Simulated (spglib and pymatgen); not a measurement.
# CeYIn₆: a form to analyse

An unreduced description of a crystal follows.

```yaml
crystal:
  lattice:
    - [5.01346, -3.91671, -1.85198]
    - [-2.98792, 2.83580, -2.23231]
    - [4.93441, 8.80196, -5.25718]
  atoms:
    - { symbol: Ce, position: [0.22725, 0.38159, 0.87121] }
    - { symbol: In, position: [0.98042, 0.38793, 0.61804] }
    - { symbol: In, position: [0.97408, 0.37525, 0.12438] }
    - { symbol: In, position: [0.47408, 0.37525, 0.12438] }
    - { symbol: In, position: [0.48042, 0.38793, 0.61804] }
    - { symbol: In, position: [0.22725, 0.38159, 0.37121] }
    - { symbol: In, position: [0.72725, 0.38159, 0.87121] }
    - { symbol: Y, position: [0.72725, 0.38159, 0.37121] }
```

Task: Determine the space group and list the independent atoms.

Result: Tetragonal, point group 4/mmm, Pearson symbol tP8; the primitive cell holds 8 atoms. Sites, in one of the equivalent choices of origin:

Space group P4/mmm (No. 123); a = b = 4.6854 Å, c = 9.2496 Å, α = β = γ = 90.00°

```csv
atom,site,symmetry,x,y,z
Ce,1a,4/mmm,0.0000,0.0000,0.0000
Y,1b,4/mmm,0.0000,0.0000,0.5000
In,1c,4/mmm,0.5000,0.5000,0.0000
In,1d,4/mmm,0.5000,0.5000,0.5000
In,4i,2mm.,0.0000,0.5000,0.2532
```

Structure: Materials Project mp-1226769, relaxed with DFT. Worked out with spglib and pymatgen to 0.01 Å.
